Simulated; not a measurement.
**1T-HgClI monolayer in a perpendicular field**

Wanted: the out-of-plane response of the 1T-HgClI monolayer. A positive field points along +c.

Calculated with an electronic-structure code; plane-wave DFT, PBE-D3(BJ), built-in PAW, in the first sound run; inputs show where later runs differ.

### Step 1. Set-up

The cell holds 3 atoms: 1 I, 1 Hg and 1 Cl. Its edges and angles: a = 3.451 Å, b = 3.451 Å, c = 36.806 Å, α = 90.0°, β = 90.0°, γ = 120.0°. Vacuum lies along c.

### Step 2. Relaxing the slab

The starting cell is a guess, so the in-plane lattice and the atoms are relaxed first, with the slab cut off from its images along the normal.

Input file input.yaml:

```yaml
crystal:
  lattice:
    - [3.450814, 0.0, 0.0]
    - [-1.725407, 2.9884925877, 0.0]
    - [0.0, 0.0, 36.8056101201]
  atoms:
    - { symbol: I, position: [0.6666666667, 0.3333333333, 0.4605276192] }
    - { symbol: Hg, position: [0.0, 0.0, 0.5085768318] }
    - { symbol: Cl, position: [0.3333333333, 0.6666666667, 0.5394723808] }
  periodic: [true, true, false]
kpoints:
  mp_grid: { grid: [12, 12, 1] }
hamiltonian:
  xc: pbe
  dispersion: d3bj
scf:
  occupations: { method: fermi_dirac, width: 0.05 }
  convergence: { dr2_threshold: 1.0e-09 }
relax:
  f_tol: 0.004
  max_steps: 90
  cell: {}
output:
  write_potential: true
  write_density: true
  volumetric_format: npy
```

On the command line:

```bash
dft run input.yaml --threads 4 --pin off --max-ram 6144MiB --backend cpu --events-out ev --progress --plain --runs-dir out
```

Numbers of over 12 decimals in the logs are rounded to 6 here.

Output:

```text
Warning: relax.cell: scf.convergence.dr2_threshold = 1e-9 eV is looser than the 1.80120926909e-10 eV advised for a relaxation that steers and ends on the stress (1e-10 eV for each atom of the cell: 3, times the square of relax.cell.stress_2d_tol = 0.05 N/m over 12.9 Å (the atoms' height at the walk's start and 5 Å past either face), 3.874e-2 GPa, over a crystal's default 0.05). What an SCF threshold leaves in a stress goes as its square root, and in the free energy as the threshold itself, and one threshold admits the most on a small cell: [figures from the program's tests cut] Set scf.convergence.dr2_threshold to 1.80120926909e-10 eV or tighter. [rest of the remark cut]
Engine: dft, x86_64-unknown-linux-gnu
Pseudopotentials: kind: paw
Pseudopotential: I, paw, valence charge 17, recommended cutoff 420 eV (normal), I.paw
Pseudopotential: Hg, paw, valence charge 20, recommended cutoff 420 eV (normal), Hg.paw
Pseudopotential: Cl, paw, valence charge 7, recommended cutoff 420 eV (normal), Cl.paw
Functional definition: PBE
  parameter kappa = 0.804
  parameter beta = 0.066725
  exchange = pbe_x(kappa = kappa, mu = beta*pi^2/3)
  correlation = pbe_c(beta = beta)
Crystal: 3 atoms, lattice volume = 379.566 Å³
Basis set: ecut = 420 eV, 7383 PW (Γ), exchange–correlation on 48×48×500 points (8 copies of the dense FFT grid, shifted against one another)
Bands: 27, of which v1, the nominal top of the filled ones, is band 22 counted from 1 (21 counted from 0)
Symmetry: 6 space group operations
Space group: P3m1 (ITA 156), of the structure as read, at distance tolerance 7.2e-5 Å
k-points: 19 of 144 (time reversal used)
Non-local potential: I, projectors of the file, l = 0: 2, l = 1: 2, l = 2: 2, l = 3: 2
Non-local potential: Hg, projectors of the file, l = 0: 3, l = 1: 2, l = 2: 2, l = 3: 1
Non-local potential: Cl, projectors of the file, l = 0: 2, l = 1: 2, l = 2: 2
PAW form: soft (Blöchl's): semilocal exchange-correlation on the pseudo side does not see the compensation charge
PAW one-centre angular grid: I, 590 points (default); XC on 64 Gauss nodes
PAW one-centre angular grid: Hg, 590 points (default); XC on 64 Gauss nodes
PAW one-centre angular grid: Cl, 110 points (default); XC on 64 Gauss nodes
Initial density: superposition of atomic densities (neutral atoms: chi_scale 0, normalization atom), corrected by the library's trained network
Initial wavefunctions: pseudopotential atomic-orbital guess
Functional: x = pbe(κ = 0.804, μ = 0.219515), c = pbe(β = 0.066725)
SCF iter   1: F=—  HF=-22403.678848 eV  |F-HF|=—  |Δ(HF+E_count)|=         —  Δρ=2.07e-3  dr2=6.76e-2  ethr=1.77e-3  ⟨swp⟩=19.9  Hψ=4980  notcnv=0
preconditioner: auto → Resta (q_TF=auto, 1.905 Å⁻¹)  ε∞=1.6  [insulator: Δε(μ)=0.810 eV  Ē_g=12.534 eV  σ=0.050 eV  W_gap=1.00  n_scr=22 (ndim 8)  ℏωp=9.7 eV  f_vac=0.815  D(μ)=0.00/eV (n_scr^D=0)  ε∞_Penn≈1.6  vacuum switching on, ρ_ref=1.1e-2 e/Å³]
SCF iter   2: F=—  HF=-22403.682142 eV  |F-HF|=—  |Δ(HF+E_count)|=   3.29e-3  Δρ=1.61e-3  dr2=9.79e-2  ethr=1.54e-4  ⟨swp⟩=5.9  Hψ=1609  notcnv=0  defer=8
SCF iter   3: F=—  HF=-22403.669402 eV  |F-HF|=—  |Δ(HF+E_count)|=   1.27e-2  Δρ=5.54e-4  dr2=3.04e-3  ethr=1.54e-4  ⟨swp⟩=5.2  Hψ=1211  notcnv=0  defer=9
SCF iter   4: F=—  HF=-22403.669467 eV  |F-HF|=—  |Δ(HF+E_count)|=   6.52e-5  Δρ=2.39e-4  dr2=2.61e-4  ethr=6.91e-6  ⟨swp⟩=3.4  Hψ=1209  notcnv=0  defer=8
SCF iter   5: F=—  HF=-22403.669523 eV  |F-HF|=—  |Δ(HF+E_count)|=   5.54e-5  Δρ=7.10e-5  dr2=1.65e-5  ethr=5.93e-7  ⟨swp⟩=3.4  Hψ=1141  notcnv=0  defer=8
SCF iter   6: F=—  HF=-22403.669526 eV  |F-HF|=—  |Δ(HF+E_count)|=   3.31e-6  Δρ=2.32e-5  dr2=3.86e-6  ethr=3.74e-8  ⟨swp⟩=3.4  Hψ=1219  notcnv=0  defer=8
SCF iter   7: F=—  HF=-22403.669388 eV  |F-HF|=—  |Δ(HF+E_count)|=   1.37e-4  Δρ=8.91e-6  dr2=2.20e-7  ethr=8.78e-9  ⟨swp⟩=2.9  Hψ=894  notcnv=0  defer=8
SCF iter   8: F=—  HF=-22403.669389 eV  |F-HF|=—  |Δ(HF+E_count)|=   2.89e-7  Δρ=1.66e-6  dr2=1.05e-8  ethr=5.00e-10  ⟨swp⟩=3.4  Hψ=1142  notcnv=0  defer=8
SCF iter   9: F=-22403.669389 eV  HF=-22403.669389 eV  |F-HF|=5.14e-9  |Δ(HF+E_count)|=   2.37e-8  Δρ=4.38e-7  dr2=5.26e-10  ethr=2.27e-12  ⟨swp⟩=11.1  Hψ=4716  notcnv=0
SCF 1 converged in 9 iterations: F = -22403.669389 eV  dr2 = 5.26e-10
  greatest PAW one-centre occupation: 1.000 electrons in one spin orbital (limit 2), on the Hg atom at site 1 (counted from 0), in its partial waves of l = 0
relax step   1: F+E_penalty+E_count = -22403.66938877 eV  Δ(F+E_penalty+E_count) = +0.000e0 eV  max|allowed force component| = 6.562e0 eV/Å  Δτ_max = 0.0000 Å  P = +34.195 N/m  Ω = 379.566 Å³  fix = [c, alpha, beta]  reactions: c +0.000 N/m  (9 SCF iters, accepted)
Crystal: 3 atoms, lattice volume = 391.572 Å³
Basis set: ecut = 420 eV, 7617 PW (Γ), exchange–correlation on 48×48×500 points (8 copies of the dense FFT grid, shifted against one another)
Initial density: handed on by an earlier stage of this run
Initial wavefunctions: those handed on with the density
iter 1 solved again at ethr=9.46e-5 eV; its pass at ethr=3.10e-3 eV (dr2=4.16e-2 eV) is discarded
SCF iter   1: F=—  HF=-22405.741135 eV  |F-HF|=—  |Δ(HF+E_count)|=         —  Δρ=3.50e-3  dr2=4.29e-2  ethr=9.46e-5  ⟨swp⟩=3.2  Hψ=4545  notcnv=0
preconditioner: auto → LDOS  [insulator: Δε(μ)=0.158 eV  Ē_g=11.892 eV  σ=0.050 eV  W_gap=0.66  n_scr=22 (ndim 8)  ℏωp=9.6 eV  f_vac=0.805  D(μ)=0.23/eV (n_scr^D=2)  ε∞_Penn≈1.6  β→1.0]
SCF iter   2: F=—  HF=-22405.746691 eV  |F-HF|=—  |Δ(HF+E_count)|=   5.56e-3  Δρ=2.26e-3  dr2=5.06e-2  ethr=9.46e-5  ⟨swp⟩=5.0  Hψ=1515  notcnv=0  defer=2
SCF iter   3: F=—  HF=-22405.732017 eV  |F-HF|=—  |Δ(HF+E_count)|=   1.47e-2  Δρ=5.57e-4  dr2=3.08e-3  ethr=9.46e-5  ⟨swp⟩=4.4  Hψ=1430  notcnv=0  defer=4
SCF iter   4: F=—  HF=-22405.731424 eV  |F-HF|=—  |Δ(HF+E_count)|=   5.93e-4  Δρ=2.11e-4  dr2=2.86e-4  ethr=7.00e-6  ⟨swp⟩=3.5  Hψ=1257  notcnv=0  defer=3
SCF iter   5: F=—  HF=-22405.731380 eV  |F-HF|=—  |Δ(HF+E_count)|=   4.47e-5  Δρ=5.15e-5  dr2=1.04e-5  ethr=6.50e-7  ⟨swp⟩=3.2  Hψ=1024  notcnv=0  defer=3
SCF iter   6: F=—  HF=-22405.731389 eV  |F-HF|=—  |Δ(HF+E_count)|=   9.58e-6  Δρ=1.99e-5  dr2=2.51e-6  ethr=2.37e-8  ⟨swp⟩=3.2  Hψ=1130  notcnv=0  defer=3
SCF iter   7: F=—  HF=-22405.731245 eV  |F-HF|=—  |Δ(HF+E_count)|=   1.44e-4  Δρ=6.43e-6  dr2=1.17e-7  ethr=5.71e-9  ⟨swp⟩=3.0  Hψ=947  notcnv=0  defer=3
SCF iter   8: F=—  HF=-22405.731245 eV  |F-HF|=—  |Δ(HF+E_count)|=   1.07e-7  Δρ=1.85e-6  dr2=1.48e-8  ethr=2.67e-10  ⟨swp⟩=3.2  Hψ=1177  notcnv=0  defer=3
[...]
relax step   9: F+E_penalty+E_count = -22407.57937162 eV  Δ(F+E_penalty+E_count) = -4.862e-2 eV  max|allowed force component| = 2.524e-3 eV/Å  Δτ_max = 0.0000 Å  P = +0.949 N/m  Ω = 518.264 Å³  fix = [c, alpha, beta]  reactions: c +0.000 N/m  stress off target by 9.49e-1 N/m on what of the cell is left free  SCF on the basis re-selected at this cell (its energy is not comparable with the rows above)  (12 SCF iters)
relax step  10: F+E_penalty+E_count = -22407.59621998 eV  Δ(F+E_penalty+E_count) = -1.685e-2 eV  max|allowed force component| = 9.300e-4 eV/Å  Δτ_max = 0.0307 Å  P = +0.390 N/m  Ω = 533.623 Å³  energy of the carried Pulay correction = -4.098e-4 eV  fix = [c, alpha, beta]  reactions: c +0.000 N/m  (9 SCF iters, accepted)
relax step  11: F+E_penalty+E_count = -22407.59987229 eV  Δ(F+E_penalty+E_count) = -3.652e-3 eV  max|allowed force component| = 2.723e-3 eV/Å  Δτ_max = 0.0227 Å  P = +0.031 N/m  Ω = 544.907 Å³  energy of the carried Pulay correction = -7.234e-4 eV  fix = [c, alpha, beta]  reactions: c +0.000 N/m  (9 SCF iters, accepted)
Basis set: ecut = 420 eV, 10515 PW (Γ), exchange–correlation on 60×60×500 points (8 copies of the dense FFT grid, shifted against one another)
iter 1 solved again at ethr=2.61e-6 eV; its pass at ethr=3.10e-3 eV (dr2=1.15e-3 eV) is discarded
SCF iter   1: F=—  HF=-22407.586568 eV  |F-HF|=—  |Δ(HF+E_count)|=         —  Δρ=2.39e-4  dr2=1.02e-5  ethr=2.61e-6  ⟨swp⟩=4.1  Hψ=5817  notcnv=0
eigensolver tolerance schedule: the retry pair's looser diagonalisation over-reported the residual by 111.97 of it (diagonalisation noise at 0.10 of the residual, at the tolerance the schedule requests for it); recorded, not acted on — ethr = c·dr2/N_el stays at c = 1.0e-1
preconditioner: auto → Resta (q_TF=auto, 1.794 Å⁻¹)  ε∞=1.6  [insulator: Δε(μ)=1.586 eV  Ē_g=10.732 eV  σ=0.050 eV  W_gap=1.00  n_scr=50 (ndim 8)  ℏωp=8.1 eV  f_vac=0.813  D(μ)=0.00/eV (n_scr^D=0)  ε∞_Penn≈1.6  vacuum switching on, ρ_ref=8.4e-3 e/Å³]
SCF iter   2: F=—  HF=-22407.595518 eV  |F-HF|=—  |Δ(HF+E_count)|=   8.95e-3  Δρ=1.19e-4  dr2=3.33e-6  ethr=2.31e-8  ⟨swp⟩=4.1  Hψ=1391  notcnv=0
SCF iter   3: F=—  HF=-22407.599238 eV  |F-HF|=—  |Δ(HF+E_count)|=   3.72e-3  Δρ=4.97e-5  dr2=3.27e-6  ethr=7.57e-9  ⟨swp⟩=3.5  Hψ=1012  notcnv=0
SCF iter   4: F=—  HF=-22407.600185 eV  |F-HF|=—  |Δ(HF+E_count)|=   9.47e-4  Δρ=2.00e-5  dr2=9.64e-7  ethr=7.43e-9  ⟨swp⟩=3.2  Hψ=794  notcnv=0
SCF iter   5: F=—  HF=-22407.600409 eV  |F-HF|=—  |Δ(HF+E_count)|=   2.24e-4  Δρ=7.70e-6  dr2=7.10e-8  ethr=2.19e-9  ⟨swp⟩=2.5  Hψ=712  notcnv=0
SCF iter   6: F=—  HF=-22407.600468 eV  |F-HF|=—  |Δ(HF+E_count)|=   5.95e-5  Δρ=1.98e-6  dr2=3.97e-9  ethr=1.61e-10  ⟨swp⟩=3.5  Hψ=949  notcnv=0
iter 7 met the thresholds in force, and the SCF goes on: an eigenvalue changes by 27.56 meV, over its tolerance of 1.03 meV (output.eigenvalues, Limitations)
SCF iter   7: F=-22407.600477 eV  HF=-22407.600476 eV  |F-HF|=6.25e-7  |Δ(HF+E_count)|=   8.13e-6  Δρ=3.76e-7  dr2=3.09e-10  ethr=2.27e-12  ⟨swp⟩=24.8  Hψ=4643  notcnv=0
iter 8 met the thresholds in force, and the SCF goes on: an eigenvalue changes by 6.46 meV, over its tolerance of 1.01 meV (output.eigenvalues, Limitations)
SCF iter   8: F=-22407.600477 eV  HF=-22407.600477 eV  |F-HF|=4.48e-8  |Δ(HF+E_count)|=   5.81e-7  Δρ=8.21e-8  dr2=2.19e-11  ethr=1.00e-12  ⟨swp⟩=10.5  Hψ=3386  notcnv=0
Mixer restart at iter 8: flushing history
SCF iter   9: F=-22407.600477 eV  HF=-22407.600477 eV  |F-HF|=4.37e-11  |Δ(HF+E_count)|=   4.47e-8  Δρ=3.68e-8  dr2=2.55e-11  ethr=1.00e-12  ⟨swp⟩=9.1  Hψ=2983  notcnv=0
SCF 12 converged in 9 iterations: F = -22407.600477 eV  dr2 = 2.55e-11
relax step  12: F+E_penalty+E_count = -22407.60047701 eV  Δ(F+E_penalty+E_count) = -6.047e-4 eV  max|allowed force component| = 2.758e-3 eV/Å  Δτ_max = 0.0000 Å  P = +0.025 N/m  Ω = 544.907 Å³  fix = [c, alpha, beta]  reactions: c +0.000 N/m  stress off target by 2.54e-2 N/m on what of the cell is left free  SCF on the basis re-selected at this cell (its energy is not comparable with the rows above)  (9 SCF iters)
basis re-selected at this cell: Δ(F+E_penalty+E_count) = -6.047e-4 eV, ΔP = -0.006 N/m vs the last step (what re-selecting the basis moved, of the pressure what is left beyond the Pulay correction that the steps carried, after the strain that the cell walked since its last selection, with what the two solves' SCF thresholds leave and, on support functions, any second-order correction that the steps lacked; it is no measure of the basis error at this ecutwfc). The dense FFT grid was sized anew with the basis: this SCF ran on 30×30×250 points, the steps before it on 27×27×250, so part of this shift can come from that change (see relax.cell in the input reference). [rest of the remark cut]
WARN: The output density's exchange-correlation potential varies sharply where the density is thin. Do not read a vacuum level from v_tot or v_xc, or from such a field of the output density. On a cell that repeats whose density bears no net charge and no dipole along the vacuum's axis use v_es (v_loc + v_h of the components); under efield.dipole_correction with no amplitude use v_es + v_field, which holds any externa [...]
SCF converged after 9 iterations
an eigenvalue changed by more than its tolerance at an iteration that met the thresholds in force, so the SCF went on 2 times, its first undamped step at iteration 8: the last check found none over its tolerance
Free energy (F): -22407.600477 eV
Harris-Foulkes:  -22407.600477 eV  (|F-HF|=4.37e-11)
Internal energy: -22407.600477 eV  (E = F + TS)
E sigma→0 (E₀):  -22407.600477 eV
Entropy (-TS):   -0.000000 eV (-0.000 meV/atom)
Fermi energy:    -5.533287 eV
--- Per-component energies (eV) ---
  E_band       = -1454.789218
  E_kinetic    = 950.655807
  E_local      = -96925.065355  (includes V_loc(G=0)·N_el)
  E_nonlocal   = 12.177102
  E_hartree    = 47935.152052
  E_xc         = -453.380644
  E_vxc        = -509.903718  (∫ρ·V_xc dr)
  E_paw        = -15419.508554  (= ΣΔE_a)
  E_vpaw       = -852.957768  (= ΣTr[D̂ρ^β])
  E_aug_tail   = 0.001038  (compensation charges beyond the density's cutoff)
  E_ewald      = 41492.999355
  E_disp       = -0.631277  (pairwise vdW)
  E_smearing   = -0.000000  (= −TS)
  E_closure    = -0.000000  (closes the sum)
  Σ components = -22407.600477   (vs F -22407.600477, Δ=0.00e0)
--- Forces (eV/Å), atoms counted from 1 ---
  atom   1  I      0.00000000     0.00000000     0.00021179
  atom   2  Hg     0.00000000     0.00000000    -0.00275759
  atom   3  Cl     0.00000000    -0.00000000     0.00254650
  max |Σ_I F_I| component: 7.02e-7 eV/Å
--- 2D stress c σ (N/m, compression-positive) ---
        0.025390       0.000000      -0.000000
        0.000000       0.025390      -0.000000
       -0.000000      -0.000000       0.000000
  P = ½ c Tr σ = 0.0254 N/m
--- Band table (eV; the first three rows and the last of 19) ---
  k-point 0: bands = [... 18 lower, -7.9277, -7.8688, -6.3270, -6.3270, -4.7371, -1.6696, -0.7374, -0.0630, ... 1 higher]
  k-point 1: bands = [... 18 lower, -7.9602, -7.8355, -6.6009, -6.3702, -4.5782, -1.4089, -0.7166, -0.0288, ... 1 higher]
  k-point 2: bands = [... 18 lower, -8.0568, -7.7709, -7.1529, -6.4741, -4.3113, -1.0879, -0.6159, 0.0707, ... 1 higher]
  k-point 18: bands = [... 18 lower, -8.9099, -8.8071, -7.5133, -7.0003, -4.2511, -0.2911, 0.3720, 1.0757, ... 1 higher]
  the weakly bound empty levels are not read free of the cell's end (no_gap_told)
--- Relaxed structure (10 steps of the walk, 10 accepted, 2 SCFs on fresh bases) ---
  F+E_penalty+E_count = -22407.60047701 eV   max|allowed force component| = 2.758e-3 eV/Å   (the final SCF, on the basis selected at the relaxed cell)
  cell:  # Å, volume = 544.9068 Å³
    - [4.134650, 0, 0]
    - [-2.067325, 3.580712, 0]
    - [0, 0, 36.8056101201]
  atoms:
    - { symbol: I, position: [0.666667, 0.333333, 0.457507] }
    - { symbol: Hg, position: [-1.6072317325300358e-18, 0, 0.506541] }
    - { symbol: Cl, position: [0.333333, 0.666667, 0.544529] }
```

Wall time 42 s (4 threads of Intel Xeon 6975P-C (Granite Rapids), shared host); peak memory 1.1 GiB; 2.7 min of CPU time.

Step by step:

```csv
step,energy less that of the first step (eV),largest force component (eV/Å),volume (Å³)
1,0.0000,6.5623,379.57
2,-2.0619,3.6130,391.57
3,-3.2827,1.3378,430.45
4,-3.7206,0.4453,470.72
5,-3.8581,0.1126,512.36
6,-3.8610,0.0569,518.76
7,-3.8611,0.0434,518.38
8,-3.8614,0.0024,518.26
9*,-3.9100,0.0025,518.26
10,-3.9268,0.0009,533.62
11,-3.9305,0.0027,544.91
12*,-3.9311,0.0028,544.91
```

Relaxation steps marked * repeat the geometry before them on a plane-wave basis chosen anew for their cell, so energy and pressure can jump there.

The run keeps the 6 symmetry operations that it works with, so distortions that break them were not tested.

```csv
cell as run,before,after,change
a (Å),3.451,4.135,+19.8 %
b (Å),3.451,4.135,+19.8 %
```

The atoms that moved most (Å, along periodic axes as changes of fractional coordinates times the final cell, across vacuum about the mean position):

```csv
atom,dx,dy,dz,length
Cl3,0.000,0.000,0.186,0.186
I1,0.000,0.000,-0.111,0.111
Hg2,0.000,0.000,-0.075,0.075
```

The relaxed structure:

```xyz
3
Lattice="4.1347 0.0000 0.0000 -2.0673 3.5807 0.0000 0.0000 0.0000 36.8056" Properties=species:S:1:pos:R:3
I     2.0673    1.1936   16.8388
Hg    0.0000    0.0000   18.6435
Cl    0.0000    2.3871   20.0417
```

The lattice constant a goes from 3.451 to 4.135 Å.

(Continued in part 2 of 4.)

[Logs are printed without paths, hosts, clocks, repeated set-up lines and the standing remarks that a program may print on its own settings, such as how far it seeks lower states.]

[Hosts, paths, dates, database ids (printed as entryN), source tags and the programs' standing remarks are cut or masked in the printed files.]

[Maps of the electrostatic potential energy from the program leave out the sawtooth potential of an applied field or a dipole correction, so their vacuum need not be flat; planar profiles and work functions include it.]
